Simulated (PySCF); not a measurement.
Br3Si, SMILES Br[Si](Br)Br, doublet (PBE0/def2-SVP optimised geometry):

```
4

Br    -1.491     1.046     0.000
Si    -0.733    -1.046     0.000
Br     1.491    -1.046     0.000
Br    -1.491    -2.128    -1.790
```

Calculation: unrestricted PBE0/def2-TZVP (PySCF).

Question: What are the frontier orbital energies (α orbitals alone; a β orbital can be the lowest empty one) and the dipole moment?

Answer: HOMO-2 -9.01 eV, HOMO-1 -8.67 eV, HOMO -6.93 eV, LUMO -1.07 eV, LUMO+1 -0.36 eV; dipole moment 0.43 D.

On the same geometry unrestricted PBE/def2-TZVP run with PySCF gives HOMO-2 -7.73 eV, HOMO-1 -7.39 eV, HOMO -5.79 eV, LUMO -1.91 eV, LUMO+1 -1.16 eV; dipole moment 0.32 D.

Meta-Löwdin charges at PBE0/def2-TZVP: Br1 -0.19, Si2 0.58, Br3 -0.19, Br4 -0.19.
